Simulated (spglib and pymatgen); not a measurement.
# Ti4Te9I4O: one structure

Space group C2/c (No. 15); a = 22.830 Å, b = 6.329 Å, c = 19.831 Å, α = γ = 90.00°, β = 123.51°

```csv
atom,site,symmetry,x,y,z
Ti,8f,1,0.0656,0.0592,0.8622
Ti,8f,1,0.4257,0.1669,0.2666
Te,4e,2,0.0000,0.3045,0.2500
Te,8f,1,0.4689,0.1286,0.0663
Te,8f,1,0.3288,0.4810,0.1703
Te,8f,1,0.3346,0.1246,0.0973
Te,8f,1,0.0505,0.0179,0.6230
I,8f,1,0.1647,0.4372,0.2132
I,8f,1,0.1461,0.1696,0.5017
O,4e,2,0.0000,0.1964,0.7500
```

Primitive lattice vectors (Å):
```
 11.4150   -3.1645    0.0000
 11.4150    3.1645    0.0000
-10.9477    0.0000   16.5356
```

Compute the reciprocal basis b1, b2, b3 (a_i·b_j = 2π δ_ij).

rows in 1/Å:
```
 0.2752  -0.9928   0.1822
 0.2752   0.9928   0.1822
 0.0000   0.0000   0.3800
```

Zone volume 0.2076 Å⁻³.

How many irreducible k-points remain of a Γ-centred 4×4×2 mesh, with time reversal?

14 of 32.

Structure: Materials Project mp-582657, relaxed with DFT. Analysis: spglib and pymatgen, 0.01 Å.
